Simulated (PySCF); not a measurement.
Gas-phase reaction: Ge₂H₆ + GeHCl₃ + H₂ ⇌ 3 GeH₃Cl

Method: PySCF energies plus ideal-gas RRHO corrections (1 bar). † marks an energy on the PBE0/def2-TZVP geometry and frequencies; other levels use their own. CCSD(T) freezes the core. 6-31G* has spherical d functions here. All species are closed-shell singlets. B3LYP is the form with VWN-RPA correlation. Ge: all electrons, no relativistic terms. CCSD(T) isn't extrapolated to the basis-set limit; its ΔH°(298 K) is 14.1 kJ in def2-SVP and 21.4 kJ in def2-TZVPP. The harmonic model lacks anharmonicity and excited electronic states, which grow with temperature; levels with a mode under 35 cm⁻¹ are left out. Internal rotation in Ge₂H₆ is treated as a harmonic vibration of one conformer, which makes the entropy rough.

ΔH° and ΔS° at 298 K: B3LYP/6-31G* 13 kJ, 31 J/K; BLYP/def2-TZVP† 16 kJ, 32 J/K; CCSD(T)/def2-SVP† 14 kJ, 32 J/K.

Task: With the heat capacities included, give log10 K (1 bar) at 800, 1200, 1600, 2000, 2500 K from B3LYP/6-31G*, BLYP/def2-TZVP†, CCSD(T)/def2-SVP†.

Result: 
```json
[
 {"T (K)": "800", "B3LYP/6-31G*": "0.3", "BLYP/def2-TZVP†": "0.1", "CCSD(T)/def2-SVP†": "0.3"},
 {"T (K)": "1200", "B3LYP/6-31G*": "0.3", "BLYP/def2-TZVP†": "0.2", "CCSD(T)/def2-SVP†": "0.3"},
 {"T (K)": "1600", "B3LYP/6-31G*": "0.3", "BLYP/def2-TZVP†": "0.2", "CCSD(T)/def2-SVP†": "0.3"},
 {"T (K)": "2000", "B3LYP/6-31G*": "0.3", "BLYP/def2-TZVP†": "0.2", "CCSD(T)/def2-SVP†": "0.3"},
 {"T (K)": "2500", "B3LYP/6-31G*": "0.3", "BLYP/def2-TZVP†": "0.2", "CCSD(T)/def2-SVP†": "0.3"}
]
```
